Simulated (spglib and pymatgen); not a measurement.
```yaml
crystal:
  lattice:
    - [9.28501, 0.00000, 0.00000]
    - [0.00000, 6.94996, 0.00000]
    - [0.00000, 0.00000, 4.98491]
  atoms:
    - { symbol: Mn, position: [0.00000, 0.00000, 0.00000] }
    - { symbol: Mn, position: [0.50000, 0.00000, 0.50000] }
    - { symbol: Mn, position: [0.50000, 0.50000, 0.50000] }
    - { symbol: Mn, position: [0.00000, 0.50000, 0.00000] }
    - { symbol: Se, position: [0.18135, 0.75000, 0.51877] }
    - { symbol: Se, position: [0.81865, 0.25000, 0.48123] }
    - { symbol: Se, position: [0.31865, 0.25000, 0.01877] }
    - { symbol: Se, position: [0.68135, 0.75000, 0.98123] }
    - { symbol: O, position: [0.37423, 0.44822, 0.16543] }
    - { symbol: O, position: [0.62577, 0.55178, 0.83457] }
    - { symbol: O, position: [0.12577, 0.55178, 0.66543] }
    - { symbol: O, position: [0.87423, 0.44822, 0.33457] }
    - { symbol: O, position: [0.87423, 0.05178, 0.33457] }
    - { symbol: O, position: [0.12577, 0.94822, 0.66543] }
    - { symbol: O, position: [0.62577, 0.94822, 0.83457] }
    - { symbol: O, position: [0.37423, 0.05178, 0.16543] }
    - { symbol: O, position: [0.12313, 0.75000, 0.20248] }
    - { symbol: O, position: [0.87687, 0.25000, 0.79752] }
    - { symbol: O, position: [0.37687, 0.25000, 0.70248] }
    - { symbol: O, position: [0.62313, 0.75000, 0.29752] }
    - { symbol: O, position: [0.36173, 0.75000, 0.54598] }
    - { symbol: O, position: [0.63827, 0.25000, 0.45402] }
    - { symbol: O, position: [0.13827, 0.25000, 0.04598] }
    - { symbol: O, position: [0.86173, 0.75000, 0.95402] }
```

**Question.** Give the reciprocal lattice vectors (with 2π) and the volume of the Brillouin zone.

**Answer.** rows in 1/Å:
```
0.6767  0.0000  0.0000
0.0000  0.9041  0.0000
0.0000  0.0000  1.2604
```

Zone volume 0.7711 Å⁻³.

**Question.** Reduce the Γ-centred 4×6×8 Monkhorst–Pack mesh by symmetry and time reversal: how many points are left?

**Answer.** 60 of 192.

Coordinates from mp-22579 of the Materials Project (computed, not measured). Analysis: spglib and pymatgen, 0.01 Å.
